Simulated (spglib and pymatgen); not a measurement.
## SmClO: one structure

This cell was written in a non-standard basis with a shifted origin.

```cif
data_Cl2O2Sm2
_chemical_formula_sum 'Cl2 O2 Sm2'
_space_group_name_H-M_alt 'P 1'
_space_group_IT_number 1
_cell_length_a 3.98835
_cell_length_b 7.82493
_cell_length_c 5.64038
_cell_angle_alpha 111.125
_cell_angle_beta 135.000
_cell_angle_gamma 59.356
loop_
_space_group_symop_operation_xyz
  'x, y, z'
loop_
_atom_site_label
_atom_site_type_symbol
_atom_site_fract_x
_atom_site_fract_y
_atom_site_fract_z
_atom_site_occupancy
Cl1 Cl 0.23542 0.64105 0.64366 1
Cl2 Cl 0.97972 0.89675 0.14366 1
O1 O 0.10757 0.26890 0.14366 1
O2 O 0.10757 0.26890 0.64366 1
Sm1 Sm 0.77963 0.09684 0.64366 1
Sm2 Sm 0.43551 0.44096 0.14366 1
```

Task: Determine the space group and list the independent atoms.

Result: Tetragonal, point group 4/mmm, Pearson symbol tP6; the primitive cell holds 6 atoms. Sites, in one of the equivalent choices of origin:

Space group P4/nmm, origin choice 1 (No. 129); a = b = 3.9884 Å, c = 6.7322 Å, α = β = γ = 90.00°

```
atom  site  symmetry       x       y       z
----  ----  --------  ------  ------  ------
Sm      2c       4mm  0.5000  0.0000  0.1721
Cl      2c       4mm  0.0000  0.5000  0.3722
O       2a      -4m2  0.0000  0.0000  0.0000
```

Coordinates from mp-27823 of the Materials Project (computed, not measured). Analysis: spglib and pymatgen, 0.01 Å.
